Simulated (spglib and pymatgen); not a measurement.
Space group I4/mcm (No. 140); a = 8.6965 Å, b = 8.6965 Å, c = 4.4168 Å, α = 90.00°, β = 90.00°, γ = 90.00°

```json
[
 {"atom": "Fe", "site": "16k", "symmetry": "m..", "x": "0.0719", "y": "0.2080", "z": "0.0000"},
 {"atom": "Fe", "site": "4b", "symmetry": "-42m", "x": "0.0000", "y": "0.5000", "z": "0.2500"},
 {"atom": "Si", "site": "8h", "symmetry": "m.2m", "x": "0.3330", "y": "0.1670", "z": "0.0000"},
 {"atom": "B", "site": "4a", "symmetry": "422", "x": "0.0000", "y": "0.0000", "z": "0.2500"}
]
```

Task: List the strongest reflections for Cu Kα radiation (λ = 1.54184 Å).

Result: Simulated powder pattern, Cu Kα, λ = 1.54184 Å (kinematic, ideal powder, no thermal factors, no anomalous dispersion; the 30 strongest lines at most, above 1 %, up to 2θ = 90°):

| 2θ (°) | I/Imax (%) | hkl |
|---|---|---|
| 14.40 | 1.0 | (110) |
| 29.04 | 5.2 | (220) |
| 30.63 | 3.9 | (211) |
| 32.56 | 33 | (310) |
| 40.86 | 26 | (002) |
| 41.54 | 4.7 | (400) |
| 42.71 | 54 | (321) |
| 43.54 | 15 | (112) |
| 44.18 | 17 | (330) |
| 46.10 | 22 | (202) |
| 46.71 | 27 | (420) |
| 47.79 | 100 | (411) |
| 50.91 | 33 | (222) |
| 59.68 | 2.5 | (402) |
| 61.75 | 1.0 | (332) |
| 62.25 | 1.7 | (530) |
| 68.20 | 6.5 | (620) |
| 69.66 | 10 | (512) |
| 72.86 | 2.4 | (541) |
| 75.32 | 1.8 | (442) |
| 75.68 | 8.4 | (323) |
| 76.60 | 12 | (631) |
| 77.18 | 14 | (532) |
| 77.63 | 16 | (710)+(550) |
| 79.02 | 3.0 | (602) |
| 79.37 | 20 | (413) |
| 88.56 | 6.1 | (004) |

Structure: Materials Project mp-1188610, relaxed with DFT. Worked out with spglib and pymatgen to 0.01 Å.
